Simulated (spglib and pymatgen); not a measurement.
Space group Pnma (No. 62); a = 9.428 Å, b = 3.985 Å, c = 15.383 Å, α = β = γ = 90.00°

```
atom  site  symmetry       x       y       z
----  ----  --------  ------  ------  ------
Tl      4c       .m.  0.0572  0.7500  0.3275
Fe      4c       .m.  0.1569  0.2500  0.0536
Br      4c       .m.  0.1803  0.2500  0.4978
Br      4c       .m.  0.2723  0.2500  0.2031
Br      4c       .m.  0.0215  0.2500  0.9019
```

Q: Generate every atomic position in the conventional cell.

A: 20 atoms, in fractional coordinates:

```json
[
 {"atom": "Tl", "x": "0.0572", "y": "0.7500", "z": "0.3275"},
 {"atom": "Tl", "x": "0.4428", "y": "0.2500", "z": "0.8275"},
 {"atom": "Tl", "x": "0.5572", "y": "0.7500", "z": "0.1725"},
 {"atom": "Tl", "x": "0.9428", "y": "0.2500", "z": "0.6725"},
 {"atom": "Fe", "x": "0.1569", "y": "0.2500", "z": "0.0536"},
 {"atom": "Fe", "x": "0.3431", "y": "0.7500", "z": "0.5536"},
 {"atom": "Fe", "x": "0.6569", "y": "0.2500", "z": "0.4464"},
 {"atom": "Fe", "x": "0.8431", "y": "0.7500", "z": "0.9464"},
 {"atom": "Br", "x": "0.1803", "y": "0.2500", "z": "0.4978"},
 {"atom": "Br", "x": "0.3197", "y": "0.7500", "z": "0.9978"},
 {"atom": "Br", "x": "0.6803", "y": "0.2500", "z": "0.0022"},
 {"atom": "Br", "x": "0.8197", "y": "0.7500", "z": "0.5022"},
 {"atom": "Br", "x": "0.2277", "y": "0.7500", "z": "0.7031"},
 {"atom": "Br", "x": "0.2723", "y": "0.2500", "z": "0.2031"},
 {"atom": "Br", "x": "0.7277", "y": "0.7500", "z": "0.7969"},
 {"atom": "Br", "x": "0.7723", "y": "0.2500", "z": "0.2969"},
 {"atom": "Br", "x": "0.0215", "y": "0.2500", "z": "0.9019"},
 {"atom": "Br", "x": "0.4785", "y": "0.7500", "z": "0.4019"},
 {"atom": "Br", "x": "0.5215", "y": "0.2500", "z": "0.5981"},
 {"atom": "Br", "x": "0.9785", "y": "0.7500", "z": "0.0981"}
]
```

Structure: Materials Project mp-504821, relaxed with DFT. Worked out with spglib and pymatgen to 0.01 Å.
